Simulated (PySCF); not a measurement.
Gas-phase reaction: 2 Ge2H6 + 4 CH3 = 4 GeH4 + C4H8 (isobutene)

Computed with PySCF and rigid-rotor harmonic-oscillator thermochemistry at 1 bar. † marks an energy on the PBE0/def2-TZVP geometry and frequencies; other levels use their own. MP2 and CCSD(T) freeze the core. 6-31G* has spherical d functions here. Open shells (unrestricted): CH3 (multiplicity 2); the rest are closed-shell singlets. B3LYP is the form with VWN-RPA correlation. Ge: all electrons, no relativistic terms. MP2 isn't extrapolated to the basis-set limit; its ΔH°(298 K) is -599.2 kJ in def2-SVP and -579.5 kJ in def2-TZVPP. CCSD(T) isn't extrapolated to the basis-set limit. The harmonic model lacks anharmonicity and excited electronic states, which grow with temperature; levels with a mode under 35 cm⁻¹ are left out. Internal rotation in Ge2H6, C4H8 (isobutene) is treated as a harmonic vibration of one conformer, which makes the entropy rough.

| level | ΔE electronic, kJ | ΔH°(298 K), kJ | ΔS°(298 K), J/K | ΔG°(1200 K), kJ |
|---|---|---|---|---|
| B3LYP/6-31G* | -575 | -553 | -224 | -257 |
| BLYP/def2-TZVP† | -556 | -534 | -219 | -246 |
| CCSD(T)/def2-SVP† | -608 | -585 | -219 | -297 |
| HF/6-31G* | -363 | -332 | -232 | -21 |
| MP2/def2-SVP† | -622 | -599 | -219 | -311 |
| MP2/def2-TZVPP† | -602 | -579 | -219 | -291 |
| PBE/def2-SVP | -620 | -599 | -224 | -306 |
| PBE0/def2-QZVP† | -558 | -536 | -219 | -247 |
| PBE0/def2-SVP† | -593 | -570 | -219 | -282 |
| LDA/def2-TZVP† | -727 | -704 | -219 | -416 |
ΔH° is lowest at LDA/def2-TZVP† and highest at HF/6-31G*. No reference value is set beside these.
